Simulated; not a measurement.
Troubleshooting the program: a failed run on HfB2 (P6/mmm, 3 atoms in the cell). The aim is a self-consistent single point with DFT, revPBE, plane waves, PAW files made with PBE.

Cell that was meant: a = 3.1086 Å, b = 3.1086 Å, c = 3.4524 Å, α = 90.00°, β = 90.00°, γ = 120.00°.

Part of the input:

Input for the program:
```yaml
  pseudopotentials: { paw: { folder: ./paw }, kind: paw }
scf:
  occupations: { method: gaussian, width: 0.272 eV }
  max_iter: 3
output:
  forces: true
  eigenvalues: true
```

Log, with long lists cut:

```
SCF iter   1: F=—  HF=-16048.110758 eV  |F-HF|=—  |Δ(HF+E_count)|=         —  Δρ=6.88e-2  dr2=2.16e0  ethr=3.10e-3  ⟨swp⟩=4.8  Hψ=22449  notcnv=0
all-band conjugate gradients solve this SCF's bands
preconditioner: auto → none
SCF iter   2: F=—  HF=-16047.641491 eV  |F-HF|=—  |Δ(HF+E_count)|=   4.69e-1  Δρ=3.72e-2  dr2=6.41e-1  ethr=3.10e-3  ⟨swp⟩=4.3  Hψ=16958  notcnv=0
SCF iter   3: F=—  HF=-16047.504634 eV  |F-HF|=—  |Δ(HF+E_count)|=   1.37e-1  Δρ=1.26e-2  dr2=2.93e-2  ethr=2.00e-3  ⟨swp⟩=4.4  Hψ=17133  notcnv=0
Error: did not converge after 3 iterations: onsite_residual = 2.61e-1 (threshold 1.00e-7), under the density mixer `msr1`, which `scf.mixing.algorithm: auto` chose by the deck's other keys (type `scf.mixing.algorithm: msr1` to keep it); raise `scf.max_iter`, which need not help a stalled SCF, or adjust the mixing (`scf.mixing`) or, under a smearing, its width (`scf.occupations.width`, in either direction: another width is another result); this SCF holds its density and magnetisation to the symmetry operations that it keeps, and cannot end on a state that breaks one of them: if the state sought breaks one, re-run with `crystal.symmetry.detect: false`, without [...]
```

Q: Find the mistake and give the fix.

A: The fault is an iteration limit that is too low. The loop is cut before its threshold is met, so whatever is printed at the end is not self-consistent. To fix it, raise the limit, or leave it to the default. The run ended unconverged after 3 iterations.

An input that runs soundly differs in these lines (not the only fix; some lines may just follow from the change or write a value another way):
```diff
-  max_iter: 3
```

With that input, the run converged in 8 iterations: free energy E − TS (on the zero of these files) -16047.4317 eV; Fermi level (on the code's own zero) 19.90 eV; pressure 12.28 GPa (DFT, revPBE, plane waves, PAW files made with PBE).

On the sound input: the starting cell comes from a database of computed structures (which also holds hypothetical and non-ambient phases and stackings), without a prior relaxation at this level. Its lattice was rescaled by a random factor within 2.5 % of one. With a pressure of about 12 GPa the cell is away from its equilibrium volume at this level. The program's pressure includes its estimate of the finite-basis (Pulay) stress.
